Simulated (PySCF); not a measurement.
Gas-phase reaction: 6 SnH3F → 4 SnH4 + 2 SnF3 + H2

Computed with PySCF and rigid-rotor harmonic-oscillator thermochemistry at 1 bar. † marks an energy on the PBE0/def2-TZVP geometry and frequencies; other levels use their own. MP2 and CCSD(T) freeze the core. Open shells (unrestricted): SnF3 (multiplicity 2); the rest are closed-shell singlets. B3LYP is the form with VWN-RPA correlation. Sn: scalar-relativistic def2 core potential, no spin-orbit coupling. SnH3F, SnF3: computed as isolated molecules; such fragments, hydroxides, amides, oligomers or adducts are transient or little studied in the gas. MP2 isn't extrapolated to the basis-set limit; its ΔH°(298 K) is 164.5 kJ in def2-SVP and 173.3 kJ in def2-TZVPP. CCSD(T) isn't extrapolated to the basis-set limit; its ΔH°(298 K) is 172.3 kJ in def2-SVP and 176.6 kJ in def2-TZVPP. The harmonic model lacks anharmonicity and excited electronic states, which grow with temperature; levels with a mode under 35 cm⁻¹ are left out.

| level | ΔE electronic, kJ | ΔH°(298 K), kJ | ΔS°(298 K), J/K | ΔG°(600 K), kJ |
|---|---|---|---|---|
| B3LYP/def2-TZVP† | 153 | 146 | 89 | 91 |
| BLYP/def2-TZVP† | 120 | 113 | 89 | 58 |
| CCSD(T)/def2-TZVPP† | 184 | 177 | 89 | 122 |
| MP2/def2-TZVPP† | 181 | 173 | 89 | 119 |
| PBE/def2-TZVP† | 131 | 124 | 89 | 69 |
| PBE0/def2-TZVP | 163 | 156 | 89 | 101 |
| r2SCAN/def2-TZVP† | 143 | 136 | 89 | 81 |
| LDA/def2-TZVP† | 167 | 160 | 89 | 105 |
| ωB97M-V/def2-TZVP† | 175 | 168 | 89 | 113 |
| ωB97X-V/def2-TZVP† | 191 | 184 | 89 | 129 |
ΔH° is lowest at BLYP/def2-TZVP† and highest at ωB97X-V/def2-TZVP†. No reference value is set beside these.
